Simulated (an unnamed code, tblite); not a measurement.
Potential energy curve for C6H15O4V, SMILES CC[O][V](=[O])([O]CC)[O]CC. The V1–O26 bond (V1 also carries O, O, O; O26 carries nothing else) is varied alone, starting from the PBE0/def2-SVP optimised geometry.

Computed with: GFN2-xTB, 300 K electronic temperature (tblite); UKS-PBE0 = unrestricted PBE0/def2-SVP in the unnamed code; UKS-PBE = unrestricted PBE/def2-SVP (unnamed code); RKS-PBE = restricted PBE/def2-SVP (unnamed code).

Energies are in kcal/mol, each relative to the lowest point of its own curve near equilibrium.

| R / Å | GFN2-xTB | UKS-PBE0 | UKS-PBE | RKS-PBE |
|---|---|---|---|---|
| 1.28 | 56.4 | 82.8 | 95.3 | 95.3 |
| 1.35 | ___ | 40.3 | 49.5 | 49.5 |
| 1.46 | 1.9 | 6.9 | 11.3 | 11.3 |
| 1.51 | 0.0 | 1.4 | 3.6 | 3.6 |
| 1.55 | 0.5 | 0.0 | 0.6 | 0.6 |
| 1.60 | 3.1 | 1.4 | 0.0 | 0.0 |
| 1.65 | 7.1 | 5.3 | 2.1 | 2.1 |
| 1.74 | 16.5 | 17.1 | 10.5 | 10.5 |
| 1.89 | 34.8 | ___ | 31.8 | 31.8 |
| 2.05 | 54.8 | 67.6 | 57.7 | 57.7 |
| 2.29 | ___ | 92.7 | 92.9 | 94.6 |
| 2.57 | 110.3 | 116.2 | 122.7 | 130.5 |
| 2.85 | 133.4 | 133.1 | 144.0 | 158.6 |
| 3.28 | 159.7 | 147.9 | 164.9 | 189.3 |
| 3.84 | — | 156.5 | ___ | 213.9 |
| 4.56 | — | ___ | ___ | 229.5 |

What belongs in the gaps?


- 1.35, GFN2-xTB: 22.9
- 1.89, UKS-PBE0: 43.4
- 2.29, GFN2-xTB: 82.6
- 3.84, UKS-PBE: 180.3
- 4.56, UKS-PBE0: 159.1
- 4.56, UKS-PBE: 187.6

A dash means that the run gave no value there, or that the column was ended at a point which the program doubted or which failed a test of continuity chosen for this set; such a test can also cut sound points.

The unrestricted determinant behind UKS-PBE0 is spin-contaminated at 1.89 to 4.56 Å (<S²> up to 2.0, against 0.00 for a pure singlet). The unrestricted solution behind UKS-PBE changes between 2.29 and 2.57 Å, which can leave a kink. The unrestricted determinant behind UKS-PBE is spin-contaminated at 2.29 to 4.56 Å (<S²> up to 1.8, against 0.00 for a pure singlet). The restricted form behind RKS-PBE keeps the bonding electrons paired and can't separate into open-shell fragments.
